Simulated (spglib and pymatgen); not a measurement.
**HfSn2 in P6₂22**

```cif
data_Hf3Sn6
_chemical_formula_sum 'Hf3 Sn6'
_space_group_name_H-M_alt 'P6222'
_space_group_IT_number 180
_space_group_name_Hall 'P 62 2 (0 0 4)'
_cell_length_a 5.49879
_cell_length_b 5.49879
_cell_length_c 7.64252
_cell_angle_alpha 90.000
_cell_angle_beta 90.000
_cell_angle_gamma 120.000
loop_
_atom_site_label
_atom_site_type_symbol
_atom_site_symmetry_multiplicity
_atom_site_Wyckoff_symbol
_atom_site_fract_x
_atom_site_fract_y
_atom_site_fract_z
_atom_site_occupancy
Hf1 Hf 3 c 0.50000 0.00000 0.00000 1
Sn1 Sn 6 i 0.16752 0.33504 0.00000 1
```

Task: Do the factor-group analysis of the Γ-point phonons.

Result: Point group 622, 9 atoms in the primitive cell, 27 modes. Γ = A1 + 3A2 + 3B1 + 2B2 + 5E1 + 4E2. Acoustic: A2 + E1. IR active: 2A2 + 4E1. Raman active: A1 + 4E1 + 4E2. Silent: 3B1 + 2B2. (Labels as in phonopy's character tables, standard setting.)

The structure is the DFT-relaxed one (GGA, GGA+U or r2SCAN) of Materials Project entry mp-1079810. (spglib and pymatgen; tolerance 0.01 Å.)
